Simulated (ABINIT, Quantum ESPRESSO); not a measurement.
An ABINIT input for a self-consistent single point of LuH₂ (P1, 3 atoms in the cell) (DFT, LDA (PW92), plane waves, PAW (JTH v2.0 LDA PAW)):

```
# LuH2, JTH v2.0 LDA PAW
pp_dirpath "./"
pseudos "Lu.LDA_PW-JTH.xml, H.LDA_PW-JTH.xml"
acell 3.5278900816 3.5278900816 3.5278900816 Angstrom
rprim
         0.0000000000    0.7071067812    0.7071067812
         0.7071067812    0.0000000000    0.7071067812
         0.7071067812    0.7071067812    0.0000000000
natom 3
ntypat 2
znucl 71 1
typat 1 2 2
xcart
         9.2459508117    4.8387186108    4.7189097252
         2.3441953166    2.2147696642    2.2652529755
         7.2662592391    7.0888204646    7.1581460390
ecut 30
pawecutdg 60
pawxcdev 0
ixc 7
occopt 7
tsmear 0.00734986
nband 19
kptopt 1
ngkpt 8 8 8
nshiftk 1
shiftk 0 0 0
nstep 50
toldfe 1.0e-09
prtwf 0
prtden 0
enunit 1
```

Problem. Write the same calculation as an input for Quantum ESPRESSO.

Solution. One input that does it (others would too):

```fortran
&control
    calculation = 'scf',
    prefix = 'luh2',
    outdir = './work',
    pseudo_dir = './',
    tprnfor = .true.,
    tstress = .true.,
/
&system
    ibrav = 0,
    nat = 3,
    ntyp = 2,
    ecutwfc = 55,
    ecutrho = 440,
    occupations = 'smearing',
    smearing = 'gauss',
    degauss = 0.0147,
/
&electrons
    conv_thr = 1.0d-9,
/
ATOMIC_SPECIES
Lu   174.9668  Lu.pz-spdn-kjpaw_psl.1.0.0.UPF
H      1.0080  H.pz-kjpaw_psl.1.0.0.UPF
ATOMIC_POSITIONS angstrom
Lu   -0.096443537    0.065944619    0.002544487
H     1.240494739    1.172005634    1.198720252
H     3.845138798    3.751242242    3.787927756
K_POINTS automatic
8 8 8  0 0 0
CELL_PARAMETERS angstrom
   0.000000000     2.494595000     2.494595000
   2.494595000     0.000000000     2.494595000
   2.494595000     2.494595000     0.000000000
```

Basis settings and potentials, where a program has them, do not carry over. This input uses DFT, LDA (PZ), plane waves, PSlibrary PAW (LDA) pseudopotentials. LDA parametrisations can differ slightly between programs.

The starting cell comes from a database of computed structures (which also holds hypothetical and non-ambient phases and stackings), without a prior relaxation at this level. Its atoms were displaced at random from the sites of space group no. 225.
